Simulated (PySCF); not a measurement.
Gas-phase reaction: 2 GeHCl₃ + GeH₄ ⇌ 3 Cl₂ + 3 GeH₂

Energies from PySCF (xtb for GFN2), thermal terms from the rigid-rotor harmonic-oscillator model, ideal gas at 1 bar. † marks an energy on the PBE0/def2-TZVP geometry and frequencies; other levels use their own. CCSD(T) freezes the core. All species are closed-shell singlets. B3LYP is the form with VWN-RPA correlation. Ge: all electrons, no relativistic terms. GeH₂: computed as isolated molecules; such fragments, hydroxides, amides, oligomers or adducts are transient or little studied in the gas. CCSD(T) isn't extrapolated to the basis-set limit; its ΔH°(298 K) is 1441.6 kJ in def2-SVP and 1440.7 kJ in def2-TZVPP. The harmonic model lacks anharmonicity and excited electronic states, which grow with temperature; levels with a mode under 35 cm⁻¹ are left out.

ΔH° and ΔS° at 298 K: B3LYP/def2-TZVP† 1314 kJ, 453 J/K; BLYP/def2-TZVP† 1237 kJ, 453 J/K; CCSD(T)/def2-SVP† 1442 kJ, 453 J/K; GFN2-xTB 1054 kJ, 439 J/K.

Task: With the heat capacities included, give log10 K (1 bar) at 1000, 1600, 1800, 2000, 2500 K from B3LYP/def2-TZVP†, BLYP/def2-TZVP†, CCSD(T)/def2-SVP†, GFN2-xTB.

Result: 
```tsv
T (K)	B3LYP/def2-TZVP†	BLYP/def2-TZVP†	CCSD(T)/def2-SVP†	GFN2-xTB
1000	-45.4	-41.3	-52.0	-32.6
1600	-20.1	-17.6	-24.2	-12.4
1800	-15.4	-13.2	-19.1	-8.7
2000	-11.7	-9.7	-15.1	-5.7
2500	-5.2	-3.6	-7.8	-0.5
```
